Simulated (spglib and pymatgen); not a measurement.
## CsC$_{8}$: a form to analyse

```yaml
crystal:
  lattice:
    - [4.95120, 0.00000, 0.00000]
    - [-2.47560, 4.28786, 0.00000]
    - [0.00000, 0.00000, 6.03828]
  atoms:
    - { symbol: Cs, position: [0.00000, 0.00000, 0.50000] }
    - { symbol: C, position: [0.16647, 0.33294, 0.00000] }
    - { symbol: C, position: [0.83353, 0.66706, 0.00000] }
    - { symbol: C, position: [0.83353, 0.16647, 0.00000] }
    - { symbol: C, position: [0.16647, 0.83353, 0.00000] }
    - { symbol: C, position: [0.66706, 0.83353, 0.00000] }
    - { symbol: C, position: [0.33294, 0.16647, 0.00000] }
    - { symbol: C, position: [0.33333, 0.66667, 0.00000] }
    - { symbol: C, position: [0.66667, 0.33333, 0.00000] }
```

### Question
Compute the reciprocal basis b1, b2, b3 (a_i·b_j = 2π δ_ij).

### Answer
rows in 1/Å:
```
1.2690  0.7327  0.0000
0.0000  1.4653  0.0000
0.0000  0.0000  1.0406
```

Zone volume 1.935 Å⁻³.

### Question
How many irreducible k-points remain of a Γ-centred 12×12×8 mesh, with time reversal?

### Answer
95 of 1152.

### Question
Which high-symmetry points and path would a band plot use?

### Answer
Several could match; the one computed here: the path of Hinuma et al. (seekpath, lattice type hP2): Γ–M, M–K, K–Γ, Γ–A, A–L, L–H, H–A, L–M, H–K.

| point | k1 | k2 | k3 |
|---|---|---|---|
| Γ | 0.0000 | 0.0000 | 0.0000 |
| M | 0.5000 | 0.0000 | 0.0000 |
| K | 0.3333 | 0.3333 | 0.0000 |
| A | 0.0000 | 0.0000 | 0.5000 |
| L | 0.5000 | 0.0000 | 0.5000 |
| H | 0.3333 | 0.3333 | 0.5000 |

Structure: Materials Project mp-28861, relaxed with DFT. Analysis: spglib and pymatgen, 0.01 Å.
